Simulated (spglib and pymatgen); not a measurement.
**Ba$_{5}$P$_{4}$: a form to analyse**

An unreduced description of a crystal follows.

```
CELL_PARAMETERS angstrom
     -9.81602     4.39128    -5.28643
     -1.68420     3.30555    -7.56979
     -5.35702   -11.92982   -13.40556
ATOMIC_POSITIONS crystal
  Ba 0.74990 0.94947 0.60626
  Ba 0.42080 0.60847 0.95838
  Ba 0.08688 0.29147 0.75414
  Ba 0.59561 0.61978 0.75311
  Ba 0.91207 0.28016 0.95941
  Ba 0.59561 0.91348 0.45941
  Ba 0.41207 0.30332 0.75311
  Ba 0.09561 0.59662 0.95941
  Ba 0.24990 0.95835 0.10626
  Ba 0.75778 0.95047 0.10626
  Ba 0.08688 0.58723 0.45838
  Ba 0.41207 0.59702 0.45941
  Ba 0.42080 0.31271 0.25414
  Ba 0.91207 0.98646 0.25311
  Ba 0.92080 0.25331 0.45838
  Ba 0.92080 0.95755 0.75414
  Ba 0.25778 0.94159 0.60626
  Ba 0.58688 0.94239 0.95838
  Ba 0.58688 0.64663 0.25414
  Ba 0.09561 0.30292 0.25311
  P  0.35486 0.25923 0.10626
  P  0.26122 0.74138 0.80348
  P  0.66543 0.43450 0.60626
  P  0.84225 0.46544 0.10626
  P  0.24646 0.76412 0.30348
  P  0.15282 0.64071 0.60626
  P  0.74646 0.15058 0.40904
  P  0.76122 0.74936 0.30348
  P  0.16543 0.64226 0.10626
  P  0.76122 0.14380 0.90904
  P  0.26122 0.13582 0.40904
  P  0.74646 0.75614 0.80348
  P  0.24646 0.15856 0.90904
  P  0.65282 0.46127 0.10626
  P  0.85486 0.43867 0.60626
  P  0.34225 0.25768 0.60626
```

What is the symmetry of this crystal? Give space group, standard cell and sites.

Orthorhombic, point group mmm, Pearson symbol oP36; the primitive cell holds 36 atoms. Sites, in one of the equivalent choices of origin:

Space group Pnma (No. 62); a = 8.430 Å, b = 16.723 Å, c = 8.516 Å, α = 90.00°, β = 90.00°, γ = 90.00°

```json
[
 {"atom": "Ba", "site": "4c", "symmetry": ".m.", "x": "0.2456", "y": "0.2500", "z": "0.5039"},
 {"atom": "Ba", "site": "8d", "symmetry": "1", "x": "0.0724", "y": "0.1021", "z": "0.1670"},
 {"atom": "Ba", "site": "8d", "symmetry": "1", "x": "0.0916", "y": "0.6032", "z": "0.3418"},
 {"atom": "P", "site": "4c", "symmetry": ".m.", "x": "0.1461", "y": "0.2500", "z": "0.9116"},
 {"atom": "P", "site": "4c", "symmetry": ".m.", "x": "0.3397", "y": "0.2500", "z": "0.1010"},
 {"atom": "P", "site": "8d", "symmetry": "1", "x": "0.2460", "y": "0.0528", "z": "0.5074"}
]
```

Coordinates from mp-17566 of the Materials Project (computed, not measured). Analysis: spglib and pymatgen, 0.01 Å.
